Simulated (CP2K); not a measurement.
Band structure of BiO2 (P1, 3 atoms in the cell).

```xyz
3
Lattice="3.8971 0.0000 0.0000 1.9486 3.3750 0.0000 1.9486 1.1250 3.1820" Properties=species:S:1:pos:R:3 pbc="T T T"
Bi    -0.0428    -0.0128     0.0184
O      5.8777     3.3288     2.3777
O      1.9594     1.1840     0.7859
```

Level of theory: LDA (Pade form), GPW, DZVP-MOLOPT-SR-GTH basis, GTH-PADE potentials (GTH_POTENTIALS) (CP2K 2026.2).

Settings: CUTOFF = 450 Ry; REL_CUTOFF = 40 Ry; SMEAR/METHOD = GAUSSIAN; SIGMA = 0.272 eV; KPOINTS/SCHEME = MONKHORST-PACK 7 7 7; XC_FUNCTIONAL = PADE; Bi/BASIS_SET = DZVP-MOLOPT-SR-GTH-q5; Bi/POTENTIAL = GTH-PADE-q5; O/BASIS_SET = DZVP-MOLOPT-SR-GTH-q6; O/POTENTIAL = GTH-PADE-q6; METHOD = GPW; EPS_DEFAULT = 1e-10; EXTRAPOLATION = USE_GUESS; NGRIDS = 5.

The starting cell comes from a database of computed structures (which also holds hypothetical and non-ambient phases and stackings), without a prior relaxation at this level. Its atoms were displaced at random from the sites of space group no. 225. Spin-orbit coupling is off. Values carry the incompleteness of an atom-centred basis.

Levels in eV from the Fermi level, bands 6 to 11:
```
point      6      7      8      9    10    11
-----  -----  -----  -----  -----  ----  ----
Γ      -3.05  -2.28  -1.88  -1.75  3.85  4.05
X      -1.08  -0.91  -0.66  -0.64  3.33  7.64
W      -3.44  -0.83  -0.78   0.06  5.53  5.99
K      -2.13  -1.30  -0.77  -0.07  4.77  6.77
L      -3.38  -2.54  -2.31   0.57  5.29  6.06
U      -2.25  -1.24  -0.75  -0.04  4.86  6.99
```

Bands cross the Fermi level along this path, so the cell is metallic at this level.

Higher empty bands are left out: an atom-centred basis made for the valence describes them poorly.
